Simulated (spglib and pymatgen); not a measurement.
## K₂Hg₃S₄: a form to analyse

```cif
data_Hg12K8S16
_chemical_formula_sum 'K8 Hg12 S16'
_space_group_name_H-M_alt 'Pbcn'
_space_group_IT_number 60
_space_group_name_Hall '-P 2n 2ab'
_cell_length_a 10.66202
_cell_length_b 6.63258
_cell_length_c 13.74525
_cell_angle_alpha 90.000
_cell_angle_beta 90.000
_cell_angle_gamma 90.000
loop_
_space_group_symop_operation_xyz
  'x, y, z'
  '-x, -y, -z'
  '-x+1/2, -y+1/2, z+1/2'
  'x+1/2, y+1/2, -z+1/2'
  'x+1/2, -y+1/2, -z'
  '-x+1/2, y+1/2, z'
  '-x, y, -z+1/2'
  'x, -y, z+1/2'
loop_
_atom_site_label
_atom_site_type_symbol
_atom_site_symmetry_multiplicity
_atom_site_Wyckoff_symbol
_atom_site_fract_x
_atom_site_fract_y
_atom_site_fract_z
_atom_site_occupancy
K1 K 8 d 0.38018 0.23553 0.00138 1
Hg1 Hg 4 c 0.00000 0.08735 0.25000 1
Hg2 Hg 8 d 0.34475 0.08891 0.25848 1
S1 S 8 d 0.13294 0.32935 0.14001 1
S2 S 8 d 0.37114 0.36341 0.36889 1
```

Task: Compute the powder pattern for neutron radiation (λ = 1.5401 Å).

Result: Simulated powder pattern, neutron, λ = 1.5401 Å (kinematic, ideal powder, no thermal factors, coherent scattering alone; the 30 strongest lines at most, above 1 %, up to 2θ = 90°):

| 2θ (°) | d (Å) | I/Imax (%) | hkl |
|---|---|---|---|
| 12.87 | 6.873 | 100 | (002) |
| 25.90 | 3.436 | 28 | (004) |
| 27.64 | 3.224 | 30 | (021) |
| 28.46 | 3.133 | 41 | (310) |
| 28.98 | 3.078 | 23 | (213) |
| 29.21 | 3.054 | 29 | (311) |
| 29.88 | 2.987 | 21 | (022) |
| 31.35 | 2.850 | 68 | (312) |
| 33.31 | 2.686 | 48 | (023) |
| 34.65 | 2.586 | 22 | (313) |
| 38.86 | 2.315 | 49 | (314) |
| 42.67 | 2.116 | 36 | (025) |
| 43.76 | 2.066 | 16 | (315) |
| 48.91 | 1.860 | 48 | (331) |
| 49.22 | 1.849 | 27 | (316) |
| 52.63 | 1.737 | 35 | (333) |
| 53.18 | 1.720 | 19 | (602) |
| 53.25 | 1.718 | 19 | (008) |
| 55.78 | 1.646 | 16 | (041) |
| 59.32 | 1.556 | 21 | (621) |
| 59.57 | 1.550 | 26 | (335) |
| 61.48 | 1.506 | 19 | (318) |
| 62.61 | 1.482 | 23 | (623) |
| 68.92 | 1.361 | 20 | (625) |
| 69.15 | 1.357 | 25 | (337) |
| 77.94 | 1.224 | 14 | (627) |
| 78.05 | 1.223 | 21 | (352) |
| 81.08 | 1.185 | 20 | (339)+(726) |
| 82.43 | 1.169 | 20 | (354) |
| 89.65 | 1.092 | 20 | (356) |

Coordinates from mp-1211986 of the Materials Project (computed, not measured). (spglib and pymatgen; tolerance 0.01 Å.)
